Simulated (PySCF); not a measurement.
Gas-phase reaction: 4 CH3SiH + C2H2 (acetylene) + 2 (CH3)3Si = 6 vinylsilane

Method: PySCF energies plus ideal-gas RRHO corrections (1 bar). † marks an energy on the PBE0/def2-TZVP geometry and frequencies; other levels use their own. MP2 freezes the core. 6-31G* has spherical d functions here. Open shells (unrestricted): (CH3)3Si (multiplicity 2); the rest are closed-shell singlets. B3LYP is the form with VWN-RPA correlation. CH3SiH, (CH3)3Si: computed as isolated molecules; such fragments, hydroxides, amides, oligomers or adducts are transient or little studied in the gas. MP2 isn't extrapolated to the basis-set limit; its ΔH°(298 K) is -577.1 kJ in def2-SVP and -565.1 kJ in def2-TZVPP. The harmonic model lacks anharmonicity and excited electronic states, which grow with temperature; levels with a mode under 35 cm⁻¹ are left out. Internal rotation in CH3SiH, (CH3)3Si, vinylsilane is treated as a harmonic vibration of one conformer, which makes the entropy rough.

```
level               ΔE electronic, kJ  ΔH°(298 K), kJ  ΔS°(298 K), J/K  ΔG°(1600 K), kJ
------------------  -----------------  --------------  ---------------  ---------------
B3LYP/6-31G*                     -504            -551             -202             -230
BLYP/def2-TZVP†                  -512            -557             -202             -234
M06-2X/def2-TZVP†                -460            -506             -202             -182
MP2/def2-TZVPP†                  -520            -565             -202             -242
PBE/def2-TZVP†                   -470            -515             -202             -192
PBE0/def2-QZVP†                  -468            -513             -202             -190
PBE0/def2-TZVP                   -476            -521             -202             -198
ωB97X-V/def2-TZVP†               -542            -587             -202             -263
```
ΔH° is lowest at ωB97X-V/def2-TZVP† and highest at M06-2X/def2-TZVP†. No reference value is set beside these.
